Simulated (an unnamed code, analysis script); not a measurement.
# VS2: energy against the total moment, part 2 of 2

Aim: the energy of VS2 as its total moment is fixed at a series of values, and its answer to a field.

unnamed code; PBE with U = 3.2 eV on V d, PAW set soft_2.

So far. Step 2 (The collinear state): The run ends ferromagnetic on the main sites, with smaller opposed moments on others, with a net moment of 1.08 μB a cell. With one V atom carrying the moment, parallel order of its images is forced by the cell, not found. Step 3 (Without spin): The free collinear run lies 536 meV below it.

### 4. Total moment fixed at 0.167 μB

Level of this step: unnamed-code DFT, collinear, total moment fixed by two Fermi levels; PBE+U, PAW default (unnamed code).

Two Fermi levels, one a spin, hold the total moment exactly, which reaches states that a free run would leave.

input.yaml

```yaml
crystal:
  lattice:
    - [3.2696652275, 0.0, 0.0]
    - [-1.6348326138, 2.8316131489, 0.0]
    - [0.0, 0.0, 5.93307177]
  atoms:
    - { symbol: V, position: [0.0, 0.0, 0.0], spin: 0.167 }
    - { symbol: S, position: [0.66666667, 0.33333333, 0.76062333] }
    - { symbol: S, position: [0.33333333, 0.66666667, 0.23937667] }
magnetization:
  spin_polarized: true
  initial_magnetization: 0.167
  spin_locking: { lock_magnetization: hard }
kpoints:
  mp_grid: { grid: [7, 7, 4] }
hamiltonian:
  xc: pbe
  hubbard: { sites: [{ species: V, l: d, u_eff: 3.2 }] }
scf:
  occupations: { method: methfessel_paxton, width: 0.05 }
  max_iter: 120
  convergence: { dr2_threshold: 1.0e-08 }
basis:
  ecutwfc: 420.0
```

Run with:

```console
$ dft run input.yaml --threads 1 --pin off --max-ram 2048MiB --backend cpu --events-out ev --progress --plain --runs-dir out
```

Numbers of over 12 decimals in the logs are rounded to 6 here.

Log:

```text
[...]
Crystal: 3 atoms, lattice volume = 54.931 Å³
Basis set: ecut = 420 eV, 1087 PW (Γ)
Bands: 17, of which v1, the nominal top of the filled ones, is band 13 counted from 1 (12 counted from 0)
Symmetry: 12 space group operations
[...]
k-points: 28 of 196
[...]
Starting moments: Σ|m| = 0.167 μB on 1 of 3 sites
[...]
SCF iter   1: F=—  HF=-4715.894524 eV  |F-HF|=—  |Δ(HF+E_count)|=         —  Δρ=2.72e-2 (↑2.53e-2 ↓2.72e-2)  dr2=2.21e0  dr2_m=1.53e-3  M=0.167 μB ∫|m|=0.226 μB  β_m=0.30  ethr=3.10e-3  ⟨swp⟩=5.6  Hψ=4841  notcnv=0
[...]
SCF iter  17: F=-4715.419189 eV  HF=-4715.419189 eV  |F-HF|=6.43e-9  |Δ(HF+E_count)|=   4.72e-9  S|Δr|=    0.00e0  Δρ=1.54e-6 (↑1.54e-6 ↓1.53e-6)  dr2=8.46e-9  dr2_m=7.12e-11  M=0.167 μB ∫|m|=0.861 μB  ethr=4.00e-11  ⟨swp⟩=1.1  Hψ=2199  notcnv=0
SCF 1 converged in 17 iterations: F = -4715.419189 eV  dr2 = 8.46e-9
[...]
SCF iter   5: F=-4715.421842 eV  HF=-4715.421842 eV  |F-HF|=5.28e-11  |Δ(HF+E_count)|=  1.09e-11  Δρ=9.31e-7 (↑9.31e-7 ↓5.47e-7)  dr2=4.08e-10  dr2_m=2.38e-10  M=0.167 μB ∫|m|=0.853 μB  ethr=1.62e-12  ⟨swp⟩=1.0  Hψ=3266  notcnv=0
SCF 2 converged in 5 iterations: F = -4715.421842 eV  dr2 = 4.08e-10
Symmetry: 4 space group operations
k-points: 60 of 196
SCF iter   1: F=—  HF=-4715.097259 eV  |F-HF|=—  |Δ(HF+E_count)|=         —  Δρ=2.75e-2 (↑2.75e-2 ↓2.16e-2)  dr2=2.48e-1  dr2_m=1.69e-1  M=0.167 μB ∫|m|=0.738 μB  ethr=4.00e-6  ⟨swp⟩=1.0  Hψ=15850  notcnv=0
[...]
SCF iter  10: F=-4715.580364 eV  HF=-4715.580364 eV  |F-HF|=1.85e-10  |Δ(HF+E_count)|=  1.82e-12  Δρ=3.46e-7 (↑3.46e-7 ↓3.23e-7)  dr2=2.63e-10  dr2_m=1.04e-11  M=0.167 μB ∫|m|=0.675 μB  ethr=1.05e-12  ⟨swp⟩=1.0  Hψ=6517  notcnv=0
SCF 3 converged in 10 iterations: F = -4715.580364 eV  dr2 = 2.63e-10
SCF iter   1: F=—  HF=-4715.124276 eV  |F-HF|=—  |Δ(HF+E_count)|=         —  Δρ=2.77e-2 (↑2.77e-2 ↓2.07e-2)  dr2=1.93e-1  dr2_m=1.89e-1  M=0.167 μB ∫|m|=0.871 μB  ethr=4.00e-6  ⟨swp⟩=1.0  Hψ=15809  notcnv=0
[...]
SCF iter  10: F=-4715.576403 eV  HF=-4715.576403 eV  |F-HF|=1.16e-10  |Δ(HF+E_count)|=  9.09e-13  Δρ=7.77e-7 (↑4.30e-7 ↓7.77e-7)  dr2=2.45e-10  dr2_m=8.84e-11  M=0.167 μB ∫|m|=0.740 μB  ethr=1.00e-12  ⟨swp⟩=1.0  Hψ=6740  notcnv=0
SCF 4 converged in 10 iterations: F = -4715.576403 eV  dr2 = 2.45e-10
[...]
SCF iter   8: F=-4715.579018 eV  HF=-4715.579018 eV  |F-HF|=1.19e-9  |Δ(HF+E_count)|=   8.33e-9  S|Δr|=    0.00e0  Δρ=8.75e-7 (↑8.75e-7 ↓5.37e-7)  dr2=1.58e-9  dr2_m=6.58e-11  M=0.167 μB ∫|m|=0.671 μB  ethr=1.48e-11  ⟨swp⟩=1.0  Hψ=6060  notcnv=0
SCF 5 converged in 8 iterations: F = -4715.579018 eV  dr2 = 1.58e-9
[...]
SCF converged after 8 iterations
Magnetization: 0.1670 μB (12.5835 up, 12.4165 down)
Absolute magnetization: 0.7865 μB (∫|ρ↑−ρ↓|, with the PAW one-centre terms)
[...]
Per-site moments (μB) at R_I (Å): [(0.218503, 0.974465), (-0.029830, 0.974465), (-0.029830, 0.974465)]
Free energy (F): -4715.579018 eV
[...]
Internal energy: -4715.578974 eV  (E = F + TS)
E sigma→0 (E₀):  -4715.579007 eV
Entropy (-TS):   -0.000044 eV (-0.015 meV/atom)
Fermi energy:    8.083837 (↑ 7.930112, ↓ 8.237563) eV
[...]
--- Band table (eV; the first three rows and the last of 120) ---
  k-point 0 ↑: bands = [... 9 lower, 6.7110, 7.6991, 8.5060, 8.5266, 8.9604, 9.0824, 11.4829, 11.6292]
  k-point 1 ↑: bands = [... 9 lower, 6.5666, 6.8364, 8.4575, 8.4783, 9.0843, 9.3499, 11.5655, 11.7053]
  k-point 2 ↑: bands = [... 9 lower, 5.6053, 6.7417, 8.4114, 8.4318, 9.0848, 9.5379, 11.6477, 11.7817]
  k-point 59 ↓: bands = [... 9 lower, 5.2946, 5.7215, 6.7184, 8.6325, 8.6523, 10.7884, 11.3513, 12.0698]
Occupation matrices written to <dir>
```

Run time: 3.8 min. Hardware: 1 thread of Intel Xeon Platinum 8259CL at 2.50GHz (Skylake/Cascade Lake), shared host; peak memory 0.61 GiB.

The energy is -208 meV from the state without spin, and the largest site carries 0.219 μB.

### 5. Total moment fixed at 0.333 μB

input.yaml, the sections that differ from step 4:

```yaml
crystal:
  lattice:
    - [3.2696652275, 0.0, 0.0]
    - [-1.6348326138, 2.8316131489, 0.0]
    - [0.0, 0.0, 5.93307177]
  atoms:
    - { symbol: V, position: [0.0, 0.0, 0.0], spin: 0.333 }
    - { symbol: S, position: [0.66666667, 0.33333333, 0.76062333] }
    - { symbol: S, position: [0.33333333, 0.66666667, 0.23937667] }
magnetization:
  spin_polarized: true
  initial_magnetization: 0.333
  spin_locking: { lock_magnetization: hard }
# kpoints, hamiltonian, scf, basis: as in step 4
```

Log:

```text
[...]
Crystal: 3 atoms, lattice volume = 54.931 Å³
Basis set: ecut = 420 eV, 1087 PW (Γ)
Bands: 17, of which v1, the nominal top of the filled ones, is band 13 counted from 1 (12 counted from 0)
Symmetry: 12 space group operations
[...]
k-points: 28 of 196
[...]
Starting moments: Σ|m| = 0.333 μB on 1 of 3 sites
[...]
--- Band table (eV; the first three rows and the last of 120) ---
  k-point 0 ↑: bands = [... 9 lower, 6.4860, 7.7206, 8.5412, 8.5614, 8.7745, 8.8834, 11.3842, 11.6051]
  k-point 1 ↑: bands = [... 9 lower, 6.4573, 6.7230, 8.4921, 8.5131, 8.7762, 9.2877, 11.4667, 11.6825]
  k-point 2 ↑: bands = [... 9 lower, 5.6237, 6.4967, 8.4464, 8.4666, 8.7757, 9.4763, 11.5486, 11.7601]
  k-point 59 ↓: bands = [... 9 lower, 5.2839, 5.7233, 6.7367, 8.8019, 9.0780, 10.7593, 11.3935, 12.0401]
Occupation matrices written to <dir>
[key lines of the parts left out:]
SCF converged after 13 iterations
Magnetization: 0.3330 μB (12.6665 up, 12.3335 down)
Free energy (F): -4715.611979 eV
Fermi energy:    8.140430 (↑ 7.854520, ↓ 8.426340) eV
```

It took 3.5 min on 1 thread; peak memory 0.78 GiB.

The energy is -241 meV from the state without spin, and the largest site carries 0.429 μB.

### 6. Total moment fixed at 0.5 μB

input.yaml, the sections that differ from step 5:

```yaml
crystal:
  lattice:
    - [3.2696652275, 0.0, 0.0]
    - [-1.6348326138, 2.8316131489, 0.0]
    - [0.0, 0.0, 5.93307177]
  atoms:
    - { symbol: V, position: [0.0, 0.0, 0.0], spin: 0.5 }
    - { symbol: S, position: [0.66666667, 0.33333333, 0.76062333] }
    - { symbol: S, position: [0.33333333, 0.66666667, 0.23937667] }
magnetization:
  spin_polarized: true
  initial_magnetization: 0.5
  spin_locking: { lock_magnetization: hard }
# kpoints, hamiltonian, scf, basis: as in step 5
```

Log:

```text
V: projections on atomic orbitals take those of the free atom [Ne] 3s2 3p6 3d3 4s2, of charge +0.00 (hamiltonian.pseudopotentials.projection_atoms); the dataset's partial waves leave at most 5.8e-7 of an orbital's norm unspanned inside its sphere
[...]
k-point 98 ↓: bands = [... 9 lower, 5.2134, 5.9688, 6.7047, 9.1776, 9.6093, 10.5900, 10.8260, 11.6921]
Occupation matrices written to <dir>
Error: SIGTERM received: cancelled ahead of the end of the searches for a lower state and the checks behind the self-consistent cycle: the result that stood is reported, with what was made of it, and may lie above the state on which the run would have ended. Run again (if it sets checkpoint.write, name a new directory there), the deck makes the searches and checks
[key lines of the parts left out:]
SCF converged after 7 iterations
Magnetization: 0.5000 μB (12.7500 up, 12.2500 down)
Free energy (F): -4715.684566 eV
Fermi energy:    8.237287 (↑ 7.908286, ↓ 8.566288) eV
```

It took 5.2 min on 1 thread; peak memory 0.78 GiB.

The run was cut off at the time left to it in the session, and no result is taken from it.

### 7. Total moment fixed at 0.667 μB

input.yaml, the sections that differ from step 6:

```yaml
crystal:
  lattice:
    - [3.2696652275, 0.0, 0.0]
    - [-1.6348326138, 2.8316131489, 0.0]
    - [0.0, 0.0, 5.93307177]
  atoms:
    - { symbol: V, position: [0.0, 0.0, 0.0], spin: 0.667 }
    - { symbol: S, position: [0.66666667, 0.33333333, 0.76062333] }
    - { symbol: S, position: [0.33333333, 0.66666667, 0.23937667] }
magnetization:
  spin_polarized: true
  initial_magnetization: 0.667
  spin_locking: { lock_magnetization: hard }
# kpoints, hamiltonian, scf, basis: as in step 6
```

Log:

```text
V: projections on atomic orbitals take those of the free atom [Ne] 3s2 3p6 3d3 4s2, of charge +0.00 (hamiltonian.pseudopotentials.projection_atoms); the dataset's partial waves leave at most 5.8e-7 of an orbital's norm unspanned inside its sphere
S: projections on atomic orbitals take those of the free atom [Ne] 3s2 3p4, of charge +0.00 (hamiltonian.pseudopotentials.projection_atoms); the dataset's partial waves leave at most 1.6e-7 of an orbital's norm unspanned inside its sphere
Engine: dft, x86_64-unknown-linux-gnu
Pseudopotentials: kind: paw
[...]
spin=Collinear: Kerker preconditioning applied to the charge; magnetization (m = ρ↑ − ρ↓) channel mixes plain (no charge-response kernel on spin).
[...]
SCF 7 converged in 16 iterations: F = -4715.685312 eV  dr2 = 1.84e-9
[...]
spin=Collinear: Kerker preconditioning applied to the charge; magnetization (m = ρ↑ − ρ↓) channel mixes plain (no charge-response kernel on spin).
[...]
SCF 8 converged in 2 iterations: F = -4715.699896 eV  dr2 = 1.55e-10
[...]
spin=Collinear: Kerker preconditioning applied to the charge; magnetization (m = ρ↑ − ρ↓) channel mixes plain (no charge-response kernel on spin).
[...]
```

Run time: 5.2 min. Hardware: 1 thread; peak memory 0.78 GiB.

The run was cut off at the time left to it in the session, and no result is taken from it.

### 8. Side runs that gave no result

| changed | outcome |
| --- | --- |
| basis.ecutwfc | cut off at the time limit |

[Logs and program files are shortened in this print: banners, set-up blocks, solver, clock and traceback lines can be left out without a mark of their own.]

[Logs are printed without paths, hosts, clocks, repeated set-up lines and the standing remarks that a program may print on its own settings, such as how far it seeks lower states.]

[Hosts, paths, dates, database ids (printed as entryN), source tags and the programs' standing remarks are cut or masked in the printed files.]
